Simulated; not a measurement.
Diatomic NaMg-, multiplicity 3 (an upper state: multiplicity 1 came lower at CCSD(T)/def2-TZVPP on PBE0 minima).

Seven points along R, fitted to fifth degree in 1/R; most abundant isotopes. In def2 and cc sets the state is the lowest found near the PBE0 minimum, followed along R.

Correlated levels freeze the inner cores; with def2 sets outer-core shells near the valence are correlated too.

The values were computed with an electronic-structure code. Each number belongs to the level named beside it.

```csv
level,r_e (Å),ω_e (cm⁻¹),ω_e x_e (cm⁻¹)
PBE/def2-TZVPP,3.195,139,1.4
PBE0/def2-TZVPP,3.199,___,1.3
CCSD(T)/def2-TZVPP,___,___,0.18
```

Problem. Fill in the missing entries.

Solution. 
- CCSD(T)/def2-TZVPP, r_e (Å): 3.227
- CCSD(T)/def2-TZVPP, ω_e (cm⁻¹): 136
- PBE0/def2-TZVPP, ω_e (cm⁻¹): 140
